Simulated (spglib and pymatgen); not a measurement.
```cif
data_Dy4K4O48P16
_chemical_formula_sum 'K4 Dy4 P16 O48'
_space_group_name_H-M_alt 'C2/c'
_space_group_IT_number 15
_space_group_name_Hall '-C 2yc'
_cell_length_a 7.97674
_cell_length_b 12.63216
_cell_length_c 10.57754
_cell_angle_alpha 90.000
_cell_angle_beta 111.207
_cell_angle_gamma 90.000
loop_
_atom_site_label
_atom_site_type_symbol
_atom_site_symmetry_multiplicity
_atom_site_Wyckoff_symbol
_atom_site_fract_x
_atom_site_fract_y
_atom_site_fract_z
_atom_site_occupancy
K1 K 4 e 0.00000 0.18930 0.75000 1
Dy1 Dy 4 e 0.00000 0.12030 0.25000 1
P1 P 8 f 0.04580 0.33190 0.49370 1
P2 P 8 f 0.27650 0.02680 0.05140 1
O1 O 8 f 0.04860 0.24800 0.10760 1
O2 O 8 f 0.28910 0.19580 0.38670 1
O3 O 8 f 0.07520 0.43240 0.41110 1
O4 O 8 f 0.20890 0.03700 0.16470 1
O5 O 8 f 0.35160 0.48740 0.09240 1
O6 O 8 f 0.39990 0.12940 0.05880 1
```

Task: Decompose the zone-centre vibrations into irreducible representations and say which are IR or Raman active.

Result: Point group 2/m, 36 atoms in the primitive cell, 108 modes. Γ = 26Ag + 28Bg + 26Au + 28Bu. Acoustic: Au + 2Bu. IR active: 25Au + 26Bu. Raman active: 26Ag + 28Bg. Silent: none. (Labels as in phonopy's character tables, standard setting.)

Coordinates from mp-6479 of the Materials Project (computed, not measured). Worked out with spglib and pymatgen to 0.01 Å.
